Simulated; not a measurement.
Process, species as SMILES: C(/Cl)=C/Cl + 2 C (CH4) → C=C (C2H4) + 2 CCl (CH3Cl)

Wanted: bond separation energy (enthalpy at 298 K), in kcal/mol. Set-up: six Cartesian d functions in 6-31G* and its kin unless marked 5d; frozen cores in correlated levels; LANL2DZ with its own core potentials from Na on; 6-311+G** with 5d, 6d on Na to Ar; no dispersion term unless named; non-relativistic; spin-orbit terms left out. Basis-set limits of correlation are two-point, X^-3; Hartree-Fock from the larger set. Ab initio and DFT rows: single points at B3LYP-D3(BJ) geometries, with unscaled harmonic terms from B3LYP/6-31G* at its own minima.

Measured values: Active Thermochemical Tables 1.112 (ions: stationary electron), as tabulated in the package chemicals; CRC Handbook, as tabulated in the package chemicals; they hold spin-orbit and core effects, anharmonicity. 

Value to compare with, the measured value: 7.6 kcal/mol.

```csv
level,program,bond separation energy (enthalpy at 298 K) (kcal/mol),error
PBE/STO-3G,unnamed code,10.2,2.6
PBE/3-21G,unnamed code,5.7,-1.9
PBE/LANL2DZ,unnamed code,5.9,-1.7
PBE/6-31G*,unnamed code,10.9,3.3
PBE/def2-SVP,unnamed code,13.4,5.8
PBE/6-311+G**,unnamed code,9.8,2.2
PBE/def2-TZVPD,unnamed code,10.8,3.2
"CCSD(T)/CBS(cc-pV(T+d)Z,cc-pV(Q+d)Z)",unnamed code,8.1,0.5
```

Among the 6 habitual levels, PBE/def2-SVP lies farthest from the measured value (5.8 kcal/mol); 4 of 6 lie above it, and their mean absolute error is 2.9 kcal/mol, the median 2.4. One case shows no general order.

The sets are all those run for this method; runs whose electronic state is in doubt are left out.
